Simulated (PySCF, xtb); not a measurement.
CH7FN2Si2, SMILES N[Si@H]1NC[Si@H]1F. The values are those of a single conformer.

Harmonic wavenumbers (cm⁻¹) from GFN2-xTB (xtb 6.7.1) at its own minimum, in rising order: 77, 102, 141, 189, 209, 219, 389, 428, 438, 451, 517, 585, 651, 688, 703, 745, 791, 797, 810, 934, 1065, 1135, 1163, 1323, 1498, 1516, 2195, 2276, 2889, 2925, 3466, 3475, 3514.

Problem. What does B3LYP-D3(BJ)/def2-SVP (PySCF 2.14.0) give at its own minimum? (An estimate is asked for; the answer gives what the named calculation found.)

Solution. 75, 92, 167, 232, 270, 301, 359, 412, 442, 484, 630, 699, 712, 739, 786, 811, 829, 876, 901, 953, 1046, 1154, 1171, 1332, 1477, 1534, 2181, 2207, 2987, 3028, 3568, 3577, 3677. Paired by order, the mean absolute difference is 53 cm⁻¹ and the zero-point energies are 54.8 and 56.8 kcal/mol.
